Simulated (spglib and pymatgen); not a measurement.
```cif
data_Ca4F12K4
_chemical_formula_sum 'K4 Ca4 F12'
_space_group_name_H-M_alt 'Pnma'
_space_group_IT_number 62
_space_group_name_Hall '-P 2ac 2n'
_cell_length_a 6.22063
_cell_length_b 8.71580
_cell_length_c 6.12777
_cell_angle_alpha 90.000
_cell_angle_beta 90.000
_cell_angle_gamma 90.000
loop_
_atom_site_label
_atom_site_type_symbol
_atom_site_symmetry_multiplicity
_atom_site_Wyckoff_symbol
_atom_site_fract_x
_atom_site_fract_y
_atom_site_fract_z
_atom_site_occupancy
K1 K 4 c 0.03969 0.25000 0.49119 1
Ca1 Ca 4 a 0.00000 0.00000 0.00000 1
F1 F 8 d 0.29195 0.04300 0.20675 1
F2 F 4 c 0.02854 0.75000 0.08166 1
```

Question: How many optical modes are there at Γ, of which symmetry, and which show in IR and Raman spectra?

Answer: Point group mmm, 20 atoms in the primitive cell, 60 modes. Γ = 7Ag + 5B1g + 7B2g + 5B3g + 8Au + 10B1u + 8B2u + 10B3u. Acoustic: B1u + B2u + B3u. IR active: 9B1u + 7B2u + 9B3u. Raman active: 7Ag + 5B1g + 7B2g + 5B3g. Silent: 8Au. (Labels as in phonopy's character tables, standard setting.)

The structure is the DFT-relaxed one (GGA, GGA+U or r2SCAN) of Materials Project entry mp-5926. By spglib and pymatgen, symprec 0.01 Å.
